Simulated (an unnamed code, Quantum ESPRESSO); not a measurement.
# Al2Te2, 1 layer: the energy at a withheld member of a series

Method. Quantum ESPRESSO 7.5, PBE, GBRV ultrasoft. Cell and atoms are first relaxed; each strained cell is then held and the atoms relax in it. A periodic run with 15 Å of vacuum in the starting cell gives the vacuum levels, and bands follow along a path. The series steps biaxial strain. Energies count from the lowest.

| biaxial strain | energy (eV) |
| --- | --- |
| -4 % | 0.1149 |
| -3 % | 0.0633 |
| -2 % | 0.0276 |
| -1 % | 0.0068 |
| 0 % | 0.0000 |
| 1 % | 0.0063 |
| 3 % | 0.0552 |
| 4 % | 0.0961 |

**Question.** What is the energy at 2 %?

By hand: The rows at 1 % and 3 % give a slope of (0.0552 − (0.0063))/(3 − (1)) = 0.02445, so a straight line gives 0.0307 eV. A parabola through these and the row at 0 % gives 0.0247 eV.

**The withheld run.** 0.0250 eV. The line misses by +0.0057 and the parabola by −0.0003 eV. The parabola does better.

**Limits.** Semilocal gaps are too small; the 1×1 cell can't ripple over many cells under compression as a free sheet would. No spin-orbit coupling.

Measured cost of this study's runs, whether or not they are used above (PBE, AlTe, 4 atoms), all on 4 MPI ranks of Arm Neoverse V1, shared host:

| program | run | k-mesh | cutoff | runs | wall time |
| --- | --- | --- | --- | --- | --- |
| Quantum ESPRESSO's pw.x | relaxation of atoms | 12×12×1 | 50 Ry | 9 | 24 s to 3.2 min each |
| Quantum ESPRESSO's pw.x | SCF | 12×12×1 | 40 Ry | 9 | 12 to 19 s each |
| Quantum ESPRESSO's pp.x | post-processing | – | – | 9 | 0.92 to 0.97 s each |
| Quantum ESPRESSO's pw.x | bands at fixed density | – | 40 Ry | 9 | 18 to 24 s each |

Each time is that of one step. Some steps read the files of earlier runs, which need not all be listed here.
